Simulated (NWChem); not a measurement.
|  | SMILES | formula | geometry optimised at |
|---|---|---|---|
| A | C[C@H]1CCO1 | C4H8O | B3LYP/6-31G* (spherical d) |
| B | [SiH3][Cd][SiH3] | CdSi2H6 | PBE0/def2-SVP |
| C | F[SeH] | HSeF | B3LYP/6-31G* (spherical d) |
| D | [Si@@H](O)(CF)C | C2H7FOSi | PBE-D3(BJ)/def2-SVP |

Q: Rank by vertical ionisation energy (ΔSCF), lowest first, as NWChem gives it at B3LYP/def2-SVP; def2 core potentials past Kr. Flexible species stand in one conformer each, which need not be the lowest.

A: B (8.48 eV), A (9.31 eV), C (9.89 eV), D (10.22 eV)
